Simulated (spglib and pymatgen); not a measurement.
An unreduced description of a crystal follows.

```
Rb2As2Pd
1.0
   -3.38086     7.39892    -6.17991
    3.38086     7.39892     6.17991
    3.38086    -7.39892     0.00000
As Pd Rb
4 2 4
Direct
  0.38458   0.55689   0.92126
  0.74054   0.91285   0.63318
  0.09764   0.76995   0.42126
  0.45360   0.12591   0.13318
  0.91909   0.84140   0.52722
  0.41909   0.84140   0.02722
  0.87572   0.04803   0.27722
  0.25252   0.42483   0.27722
  0.96246   0.63477   0.77722
  0.58566   0.25797   0.77722
```

Q: Find the space group, the conventional cell and the occupied Wyckoff positions.

A: Orthorhombic, point group mmm, Pearson symbol oS20; the primitive cell holds 10 atoms. Sites, in one of the equivalent choices of origin:

Space group Cmcm (No. 63); a = 6.762 Å, b = 14.798 Å, c = 6.180 Å, α = β = γ = 90.00°

```
atom  site  symmetry       x       y       z
----  ----  --------  ------  ------  ------
Rb      4c       m2m  0.0000  0.2066  0.7500
Rb      4c       m2m  0.0000  0.4166  0.2500
As      8g       ..m  0.1780  0.1065  0.2500
Pd      4a     2/m..  0.0000  0.0000  0.0000
```

Coordinates from mp-1205560 of the Materials Project (computed, not measured). Worked out with spglib and pymatgen to 0.01 Å.
